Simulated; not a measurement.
**Quick settings and what they miss: Te₃Pt₂ (P1, 10 atoms in the cell)**

Self-consistent single point.

```yaml
crystal:
  lattice:
    - [3.51613, -2.02886, 0.00000]
    - [3.51613, 2.02886, 0.00000]
    - [-2.26457, 0.00000, 17.58467]
  atoms:
    - { symbol: Te, position: [0.23585, 0.22417, 0.73081] }
    - { symbol: Te, position: [0.74745, 0.78062, 0.27071] }
    - { symbol: Te, position: [0.96402, 0.96896, 0.88985] }
    - { symbol: Te, position: [0.06084, 0.02071, 0.11187] }
    - { symbol: Te, position: [0.84708, 0.86302, 0.57548] }
    - { symbol: Te, position: [0.12758, 0.15804, 0.42917] }
    - { symbol: Pt, position: [0.54546, 0.52752, 0.64894] }
    - { symbol: Pt, position: [0.47764, 0.44966, 0.35025] }
    - { symbol: Pt, position: [0.34067, 0.36929, 0.04003] }
    - { symbol: Pt, position: [0.65342, 0.63802, 0.95289] }
```

Method of the run: LDA (PW92), PAW files made with PBE (plane waves).

Base settings: basis.ecutwfc = 420 eV; kpoints.mp_grid.grid = 5 5 1; hamiltonian.xc = lda; hamiltonian.pseudopotentials = {kind: paw} (the program's default PAW files); scf.occupations.method = gaussian; scf.occupations.width = 0.1 eV.

Tight run (finer mesh or higher cutoff; not a proven limit): basis.ecutwfc: 420 eV → 590 eV; kpoints.mp_grid.grid: 5 5 1 → 7 7 2; scf.convergence.dr2_threshold: default (1e-07 eV) → 1e-09 eV. It gave Fermi level (on the code's own zero) 12.62 eV; pressure -5.92 GPa; largest force (vector length) 1.441 eV/Å.

Quick runs, as changes from the base:
- A: the base itself
- B: basis.ecutwfc: 420 eV → 210 eV; kpoints.mp_grid.grid: 5 5 1 → 2 2 2; scf.occupations.method: gaussian → fermi_dirac; scf.occupations.width: 0.1 eV → 0.2 eV
- C: basis.ecutwfc: 420 eV → 250 eV; kpoints.mp_grid.grid: 5 5 1 → 3 3 3; hamiltonian.xc: lda → pbesol; scf.occupations.method: gaussian → fermi_dirac; scf.occupations.width: 0.1 eV → 0.5 eV; scf.convergence.dr2_threshold: default (1e-07 eV) → 0.001 eV [PBEsol]

Energies are extrapolated to zero smearing width, which holds to low order in the width alone.

Dashes: energy of C, another energy zero.

† marks runs with another functional, U, potentials or spin treatment: their distance from the tight run is not a convergence error alone.

The count of work is k-points × plane waves × bands × iterations; it is no time. 

Pressures in the table are the program's without its Pulay estimate, at a fixed set of plane waves; the tight run's value above holds the estimate.

The starting cell comes from a database of computed structures (which also holds hypothetical and non-ambient phases and stackings), without a prior relaxation at this level. Its atoms were displaced at random from the sites of space group no. 12. Spin polarisation is off. In the base run, with a pressure of about -6 GPa the cell is away from its equilibrium volume at this level. In the base run, forces exceed 1 eV/Å. Without a gap this mesh is coarse (it stands for a supercell whose shortest vector is 18 Å).

```tsv
run	energy less tight (meV/atom)	pressure less tight (GPa)	largest miss in a force vector (eV/Å)	count of work / tight
A	0.5	0.01	0.130	0.14
B	4997.7	-180.37	1.837	0.032
C†	–	-41.69	0.474	0.049
```

Among the runs at the tight run's level, the energy misses run from 0.5 to 4997.7 meV/atom.

Left out of this page: 3 runs of the series outside the window shown, repeating another row's setting, or not comparable.

Keys are those of the program.
